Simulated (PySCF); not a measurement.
hydroxy(silylmethyl)silane (CH8OSi2), SMILES O[SiH2]C[SiH3].

Coordinates come from a r2SCAN-D4/def2-SVP optimisation. One conformer was computed; it need not be the lowest.

Computed with TDDFT-M06-2X/def2-SVPD in PySCF 2.14.0.

Vertical excitations. Gas-phase values at a fixed geometry.

Computed lowest excited states:
```json
[
 {"state": "S1", "energy (eV)": "7.19", "λ (nm)": "173", "f": "0.030", "main pairs": "HOMO→LUMO 81 %"},
 {"state": "S2", "energy (eV)": "7.85", "λ (nm)": "158", "f": "0.020", "main pairs": "HOMO→LUMO+1 79 %"},
 {"state": "S3", "energy (eV)": "7.88", "λ (nm)": "157", "f": "0.024", "main pairs": "HOMO−1→LUMO 79 %"},
 {"state": "S4", "energy (eV)": "8.37", "λ (nm)": "148", "f": "0.005", "main pairs": "HOMO→LUMO+3 56 %, HOMO−2→LUMO 10 %, HOMO−5→LUMO 9 %"},
 {"state": "S5", "energy (eV)": "8.48", "λ (nm)": "146", "f": "0.052", "main pairs": "HOMO−2→LUMO 45 %, HOMO−2→LUMO+3 16 %, HOMO−2→LUMO+1 10 %"},
 {"state": "S6", "energy (eV)": "8.55", "λ (nm)": "145", "f": "0.010", "main pairs": "HOMO−2→LUMO+1 42 %, HOMO→LUMO+2 14 %, HOMO−2→LUMO 14 %, HOMO−2→LUMO+2 9 %"},
 {"state": "S7", "energy (eV)": "8.60", "λ (nm)": "144", "f": "0.002", "main pairs": "HOMO−1→LUMO+1 40 %, HOMO−3→LUMO+1 17 %, HOMO−2→LUMO+1 9 %"},
 {"state": "S8", "energy (eV)": "8.66", "λ (nm)": "143", "f": "0.023", "main pairs": "HOMO−3→LUMO+1 45 %, HOMO−1→LUMO+1 17 %, HOMO−3→LUMO+2 11 %, HOMO→LUMO+5 9 %"},
 {"state": "S9", "energy (eV)": "8.69", "λ (nm)": "143", "f": "0.199", "main pairs": "HOMO→LUMO+2 52 %, HOMO−2→LUMO+1 19 %"},
 {"state": "S10", "energy (eV)": "8.73", "λ (nm)": "142", "f": "0.014", "main pairs": "HOMO−3→LUMO 43 %, HOMO−3→LUMO+3 23 %, HOMO−2→LUMO+5 8 %, HOMO→LUMO+5 8 %"},
 {"state": "T1", "energy (eV)": "6.94", "λ (nm)": "179", "f": "0", "main pairs": "HOMO→LUMO 75 %"},
 {"state": "T2", "energy (eV)": "7.53", "λ (nm)": "165", "f": "0", "main pairs": "HOMO−1→LUMO 38 %, HOMO→LUMO+1 27 %, HOMO→LUMO 8 %, HOMO→LUMO+2 8 %"},
 {"state": "T3", "energy (eV)": "7.56", "λ (nm)": "164", "f": "0", "main pairs": "HOMO→LUMO+1 41 %, HOMO−1→LUMO 28 %, HOMO→LUMO+2 9 %"},
 {"state": "T4", "energy (eV)": "8.09", "λ (nm)": "153", "f": "0", "main pairs": "HOMO→LUMO+3 36 %, HOMO−5→LUMO 11 %, HOMO−2→LUMO 9 %, HOMO−2→LUMO+1 8 %"}
]
```
Triplets are in the Tamm–Dancoff approximation, which puts them higher than full response would, so one can lie above its singlet here.
